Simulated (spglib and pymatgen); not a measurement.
## SrLaMnNbO6: one structure

Space group Pc (No. 7); a = 5.7249 Å, b = 5.8686 Å, c = 9.9561 Å, α = 90.00°, β = 125.06°, γ = 90.00°

| atom | site | symmetry | x | y | z |
|---|---|---|---|---|---|
| Sr | 2a | 1 | 0.4932 | 0.2098 | 0.7511 |
| La | 2a | 1 | 0.0156 | 0.3010 | 0.2541 |
| Mn | 2a | 1 | 0.2524 | 0.2446 | 0.0013 |
| Nb | 2a | 1 | 0.7516 | 0.2478 | 0.5009 |
| O | 2a | 1 | 0.4996 | 0.5230 | 0.4512 |
| O | 2a | 1 | 0.9838 | 0.0416 | 0.0516 |
| O | 2a | 1 | 0.4108 | 0.0600 | 0.4502 |
| O | 2a | 1 | 0.0680 | 0.5498 | 0.0394 |
| O | 2a | 1 | 0.9120 | 0.7162 | 0.2393 |
| O | 2a | 1 | 0.6128 | 0.2224 | 0.2608 |

Question: With the formal charges Sr +2, La +3, Mn +2, Nb +5, O -2, give the electrostatic site potentials and the Ewald energy per formula unit.

Answer: Ewald energy -349.61 eV per SrLaMnNbO6 (-33732 kJ/mol). Potentials: Sr (2a) -20.31 V, La (2a) -27.83 V, Mn (2a) -26.36 V, Nb (2a) -50.01 V, O (2a at 0.500, 0.523, 0.451) 22.50 V, O (2a at 0.984, 0.042, 0.052) 22.58 V, O (2a at 0.411, 0.060, 0.450) 22.72 V, O (2a at 0.068, 0.550, 0.039) 22.67 V, O (2a at 0.912, 0.716, 0.239) 22.85 V, O (2a at 0.613, 0.222, 0.261) 22.84 V (zero of potential: the cell average). This is the point-charge term alone, without repulsion, polarisation or covalency.

Coordinates from mp-1218213 of the Materials Project (computed, not measured). Analysis: spglib and pymatgen, 0.01 Å.
